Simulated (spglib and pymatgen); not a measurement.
Space group Pm-3m (No. 221); a = b = c = 4.7310 Å, α = β = γ = 90.00°

```json
[
 {"atom": "Yb", "site": "1a", "symmetry": "m-3m", "x": "0.0000", "y": "0.0000", "z": "0.0000"},
 {"atom": "Sn", "site": "3c", "symmetry": "4/mm.m", "x": "0.0000", "y": "0.5000", "z": "0.5000"}
]
```

Q: Which reflections appear in the electron diffraction pattern down [110]?

A: one of each Friedel pair, out to 0.92 1/Å (kinematic intensities, thin crystal, no double diffraction; above 0.5 % of the strongest):

```
hkl      g (1/Å)  d (Å)  I (%)
-------  -------  -----  -----
1 -1 1     0.366  2.731    100
1 -1 -1    0.366  2.731    100
002        0.423  2.365     80
2 -2 0     0.598  1.673     44
1 -1 3     0.701  1.426     32
1 -1 -3    0.701  1.426     32
2 -2 2     0.732  1.366     29
2 -2 -2    0.732  1.366     29
004        0.845  1.183     22
3 -3 1     0.921  1.085     18
3 -3 -1    0.921  1.085     18
```

Coordinates from mp-2751 of the Materials Project (computed, not measured). Worked out with spglib and pymatgen to 0.01 Å.
